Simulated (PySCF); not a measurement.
Gas-phase reaction: 2 SF6 ⇌ 2 SF5 + F2

Computed with PySCF and rigid-rotor harmonic-oscillator thermochemistry at 1 bar. 'Table' is the NASA 1993 thermochemical table (part measured, part estimated). After a fit of one offset per element over all species, the range-separated, M06-2X, PBE0/def2-QZVP and CCSD(T)/def2-TZVPP enthalpies, where run, lie to one side of the table for SF5 (+45 kJ/mol): a fault of the table's entry, another state or a shared error of the levels is possible; this was not checked at source. † marks an energy on the PBE0/def2-TZVP geometry and frequencies; other levels use their own. MP2 freezes the core. 6-31G* has spherical d functions here. Open shells (unrestricted): SF5 (multiplicity 2); the rest are closed-shell singlets. B3LYP is the form with VWN-RPA correlation. For this reaction the table lies outside the span of B3LYP, M06-2X, MP2, PBE0, r2SCAN, ωB97M-V, ωB97X-V in their largest bases here; which side is off was not settled. MP2 isn't extrapolated to the basis-set limit; its ΔH°(298 K) is 711.5 kJ in def2-SVP and 763.5 kJ in def2-TZVPP. The harmonic model lacks anharmonicity and excited electronic states, which grow with temperature; levels with a mode under 35 cm⁻¹ are left out. The table's entry may be an old estimate for SF5 (not checked at source).

ΔH° and ΔS° at 298 K: table 624 kJ, 229 J/K; B3LYP/6-31G* 614 kJ, 236 J/K; HF/def2-TZVP† 720 kJ, 235 J/K; MP2/def2-TZVPP† 763 kJ, 235 J/K.

### Question
With the heat capacities included, give log10 K at 600, 1000, 1200, 1600, 1800 K for each.

### Answer
| T (K) | table | B3LYP/6-31G* | HF/def2-TZVP† | MP2/def2-TZVPP† |
|---|---|---|---|---|
| 600 | -42.2 | -41.0 | -50.3 | -54.1 |
| 1000 | -20.5 | -19.6 | -25.2 | -27.5 |
| 1200 | -15.0 | -14.3 | -19.0 | -20.9 |
| 1600 | -8.3 | -7.7 | -11.2 | -12.6 |
| 1800 | -6.0 | -5.5 | -8.6 | -9.9 |
Ten kJ in ΔG° is worth 0.87 decades in K at 600 K and 0.29 at 1800 K. Holding ΔH° and ΔS° at their 298 K values would give -6.1 (table), -5.5 (B3LYP/6-31G*), -8.6 (HF/def2-TZVP†) at 1800 K.
